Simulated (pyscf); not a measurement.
Thermochemistry of product channels of C⁻≡N⁺–CH₃ (SMILES [C-]#[N+]C) + H• (SMILES [H]) on the doublet surface, in eV, from CCSD(T)/def2-TZVPP + ΔMP2(QZVPP) energies (ideal gas, 1 atm, RRHO with modes under 100 cm⁻¹ raised to 100, one conformer, R ln 2 for rigid chiral ones). Structures and frequencies: ωB97X-D3(BJ)/def2-SVP in PySCF. MP2 and CC: frozen core, UHF for open shells. ΔMP2 is the change of the MP2 total energy from the triple- to the quadruple-zeta basis.

```json
[
 {"products": "CH₂ (SMILES [CH2]) [triplet] + •HC=NH (SMILES [CH]=N)", "ΔE": "+2.81", "ΔH(298 K)": "+2.76", "ΔG(600 K)": "+2.37", "ΔG(900 K)": "+2.18"},
 {"products": "CH₄ (SMILES C) + •C≡N (SMILES [C]#N)", "ΔE": "-0.35", "ΔH(298 K)": "-0.23", "ΔG(600 K)": "-0.40", "ΔG(900 K)": "-0.46"},
 {"products": "H₃C–CH=N• (SMILES CC=[N])", "ΔE": "-2.19", "ΔH(298 K)": "-1.99", "ΔG(600 K)": "-1.40", "ΔG(900 K)": "-1.08"},
 {"products": "H₃C–C•=NH (SMILES C[C]=N)", "ΔE": "-1.74", "ΔH(298 K)": "-1.54", "ΔG(600 K)": "-0.97", "ΔG(900 K)": "-0.67"}
]
```

These are energies of the channels, which say nothing of barriers. C⁻≡N⁺–CH₃ lies 0.98 eV over its isomer H₃C–C≡N, and others may lie lower still (electronic energy, ωB97M-D3(BJ)). •HC=NH lies 0.35 eV over its isomer H₂C=N•, and others may lie lower still (electronic energy, ωB97M-D3(BJ)). The CCSD(T) − MP2 part came from the unnamed code, without density fitting, on the same reference. An open-shell T1 diagnostic exceeds 0.045. A UHF reference is spin-contaminated (<S²> up to 1.14), which harms MP2 most.
